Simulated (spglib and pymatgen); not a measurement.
Space group P4/mmm (No. 123); a = b = 3.5424 Å, c = 4.1950 Å, α = β = γ = 90.00°

```
atom  site  symmetry       x       y       z
----  ----  --------  ------  ------  ------
Y       1a     4/mmm  0.0000  0.0000  0.0000
In      1d     4/mmm  0.5000  0.5000  0.5000
```

Problem. Which reflections appear in the electron diffraction pattern down [211]?

Solution. one of each Friedel pair, out to 0.95 1/Å (kinematic intensities, thin crystal, no double diffraction; above 0.5 % of the strongest):

```csv
hkl,g (1/Å),d (Å),I (%)
0 1 -1,0.369,2.707,100
0 2 -2,0.739,1.353,27
2 -2 -2,0.930,1.075,15
2 -1 -3,0.954,1.048,14
```

Structure: Materials Project mp-1215997, relaxed with DFT. (spglib and pymatgen; tolerance 0.01 Å.)
